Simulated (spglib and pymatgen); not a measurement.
Space group Pnma (No. 62); a = 11.5906 Å, b = 8.0884 Å, c = 7.4129 Å, α = 90.00°, β = 90.00°, γ = 90.00°

```
atom  site  symmetry       x       y       z
----  ----  --------  ------  ------  ------
Ce      8d         1  0.3257  0.0002  0.4543
Zr      4c       .m.  0.0084  0.7500  0.4260
S       8d         1  0.0807  0.0349  0.3291
S       4c       .m.  0.3123  0.2500  0.1486
S       4c       .m.  0.0040  0.7500  0.0553
S       4c       .m.  0.2075  0.2500  0.6701
```

Question: Expand the sites to the full conventional cell.

Answer: 32 atoms, in fractional coordinates:

```tsv
atom	x	y	z
Ce	0.1743	0.5002	0.9543
Ce	0.1743	0.9998	0.9543
Ce	0.3257	0.0002	0.4543
Ce	0.3257	0.4998	0.4543
Ce	0.6743	0.5002	0.5457
Ce	0.6743	0.9998	0.5457
Ce	0.8257	0.0002	0.0457
Ce	0.8257	0.4998	0.0457
Zr	0.0084	0.7500	0.4260
Zr	0.4916	0.2500	0.9260
Zr	0.5084	0.7500	0.0740
Zr	0.9916	0.2500	0.5740
S	0.0807	0.0349	0.3291
S	0.0807	0.4651	0.3291
S	0.4193	0.5349	0.8291
S	0.4193	0.9651	0.8291
S	0.5807	0.0349	0.1709
S	0.5807	0.4651	0.1709
S	0.9193	0.5349	0.6709
S	0.9193	0.9651	0.6709
S	0.1877	0.7500	0.6486
S	0.3123	0.2500	0.1486
S	0.6877	0.7500	0.8514
S	0.8123	0.2500	0.3514
S	0.0040	0.7500	0.0553
S	0.4960	0.2500	0.5553
S	0.5040	0.7500	0.4447
S	0.9960	0.2500	0.9447
S	0.2075	0.2500	0.6701
S	0.2925	0.7500	0.1701
S	0.7075	0.2500	0.8299
S	0.7925	0.7500	0.3299
```

Structure: Materials Project mp-1203122, relaxed with DFT. Worked out with spglib and pymatgen to 0.01 Å.
